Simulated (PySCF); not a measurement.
Si(H)2(vinyl)2 (C₄H₈Si), SMILES [SiH2](C=C)C=C.

Geometry optimised at B3LYP-D3(BJ)/def2-SVP. The values are those of a single conformer.

Two levels are set side by side: TDA-PBE/def2-SVPD (PySCF) and TDA-M06-2X/def2-SVPD (PySCF). Vertical, same geometry. The lowest singlet is HOMO→LUMO 61 %, HOMO−1→LUMO+1 38 % with PBE and HOMO−2→LUMO 42 %, HOMO→LUMO 32 %, HOMO−1→LUMO+1 12 %, HOMO−3→LUMO+1 10 % with the other functional; states are paired by order. Differences are taken from unrounded values.

```tsv
quantity	TDA-PBE
lowest singlet excitation (eV)	5.34
lowest triplet excitation (TDA) (eV)	4.23
first bright state (f over 0.05) (eV)	6.47
its oscillator strength	0.07
```

Problem. These are the TDA-PBE values. What does TDA-M06-2X give? (An estimate is asked for; the answer gives what the named calculation found.)

Solution. 
```json
[
 {"quantity": "lowest singlet excitation (eV)", "TDA-M06-2X": "6.29", "TDA-PBE minus TDA-M06-2X": "-0.95"},
 {"quantity": "lowest triplet excitation (TDA) (eV)", "TDA-M06-2X": "4.53", "TDA-PBE minus TDA-M06-2X": "-0.31"},
 {"quantity": "first bright state (f over 0.05) (eV)", "TDA-M06-2X": "7.35", "TDA-PBE minus TDA-M06-2X": "-0.88"},
 {"quantity": "its oscillator strength", "TDA-M06-2X": "0.57", "TDA-PBE minus TDA-M06-2X": "-0.50"}
]
```

Functionals without exact exchange tend to place singlet excitations lower, as here. Differences between two approximate levels are no errors against the true value.

Rough cost on one machine, each run with all the roots and properties that it gave: TDA-M06-2X against TDA-PBE about 9 times.
